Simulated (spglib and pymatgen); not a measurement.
Simulated powder pattern, Co Kα, λ = 1.79026 Å (kinematic, ideal powder, no thermal factors, no anomalous dispersion; the 14 strongest lines at most, above 1 %, up to 2θ = 90°):

```json
[
 {"2θ (°)": "38.92", "I/Imax (%)": "30"},
 {"2θ (°)": "40.76", "I/Imax (%)": "5.6"},
 {"2θ (°)": "44.60", "I/Imax (%)": "35"},
 {"2θ (°)": "45.09", "I/Imax (%)": "100"},
 {"2θ (°)": "46.73", "I/Imax (%)": "56"},
 {"2θ (°)": "60.66", "I/Imax (%)": "20"},
 {"2θ (°)": "62.00", "I/Imax (%)": "4.6"},
 {"2θ (°)": "69.23", "I/Imax (%)": "11"},
 {"2θ (°)": "72.98", "I/Imax (%)": "17"},
 {"2θ (°)": "82.53", "I/Imax (%)": "17"},
 {"2θ (°)": "83.72", "I/Imax (%)": "10"},
 {"2θ (°)": "86.18", "I/Imax (%)": "11"},
 {"2θ (°)": "87.71", "I/Imax (%)": "19"},
 {"2θ (°)": "89.72", "I/Imax (%)": "19"}
]
```

### Question
Which structure gives this pattern?
A) BPd6, C2/c (No. 15), a = 4.9504 Å, b = 8.5523 Å, c = 9.4469 Å, α = γ = 90.00°, β = 99.98°
B) P2Pd, C2/c (No. 15), a = 6.8900 Å, b = 5.8575 Å, c = 5.8812 Å, α = γ = 90.00°, β = 121.70°
C) BPd2, Pnnm (No. 58), a = 4.7179 Å, b = 5.1403 Å, c = 3.1513 Å, α = β = γ = 90.00°
D) GePd2, P-62m (No. 189), a = b = 6.6931 Å, c = 3.4979 Å, α = β = 90.00°, γ = 120.00°

### Answer
C, BPd2, Pnnm (No. 58), a = 4.7179 Å, b = 5.1403 Å, c = 3.1513 Å, α = β = γ = 90.00°

Other candidates: P2Pd, DFT-relaxed, Materials Project mp-28266; GePd2, DFT-relaxed, Materials Project mp-423; BPd6, DFT-relaxed, Materials Project mp-1214755.

The structure is the DFT-relaxed one (GGA, GGA+U or r2SCAN) of Materials Project entry mp-7424. By spglib and pymatgen, symprec 0.01 Å.
